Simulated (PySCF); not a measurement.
Be(OMe)(SeH) (CH₄BeOSe), SMILES [O]([Be][SeH])C. Coordinates come from a B3LYP-D3(BJ)/def2-SVP optimisation. One conformer was computed; it need not be the lowest.

**Question.** Give the equilibrium geometry at B3LYP-D3(BJ)/def2-SVP (PySCF confirms it by a frequency run) as Cartesian coordinates in Å. (An estimate is asked for; the answer gives what the named calculation found.)

**Answer.** One answer among several that fit: 
```xyz
8

Be    -0.4476    -0.2283    -0.3486
O     -1.4678    -0.7312    -1.1454
C     -2.5032    -1.1966    -1.9346
H     -3.2743    -0.4185    -2.0791
H     -2.1347    -1.4997    -2.9310
H     -2.9884    -2.0746    -1.4718
Se     1.0732     0.5277     0.7832
H      0.4587    -0.0053     2.0171
```
Charge 0, spin multiplicity 1.
